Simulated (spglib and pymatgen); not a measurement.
Space group Immm (No. 71); a = 4.2695 Å, b = 9.4608 Å, c = 12.4112 Å, α = β = γ = 90.00°

```json
[
 {"atom": "Lu", "site": "2c", "symmetry": "mmm", "x": "0.0000", "y": "0.0000", "z": "0.5000"},
 {"atom": "Lu", "site": "4i", "symmetry": "mm2", "x": "0.0000", "y": "0.0000", "z": "0.2002"},
 {"atom": "Ga", "site": "8l", "symmetry": "m..", "x": "0.0000", "y": "0.2826", "z": "0.3632"},
 {"atom": "Ga", "site": "8l", "symmetry": "m..", "x": "0.0000", "y": "0.3678", "z": "0.1551"},
 {"atom": "Ga", "site": "2b", "symmetry": "mmm", "x": "0.5000", "y": "0.0000", "z": "0.0000"},
 {"atom": "Pd", "site": "4g", "symmetry": "m2m", "x": "0.0000", "y": "0.1810", "z": "0.0000"}
]
```

**Question.** Do the factor-group analysis of the Γ-point phonons.

**Answer.** Point group mmm, 14 atoms in the primitive cell, 42 modes. Γ = 6Ag + 3B1g + 3B2g + 6B3g + 2Au + 8B1u + 8B2u + 6B3u. Acoustic: B1u + B2u + B3u. IR active: 7B1u + 7B2u + 5B3u. Raman active: 6Ag + 3B1g + 3B2g + 6B3g. Silent: 2Au. (Labels as in phonopy's character tables, standard setting.)

Structure: Materials Project mp-1104225, relaxed with DFT. Worked out with spglib and pymatgen to 0.01 Å.
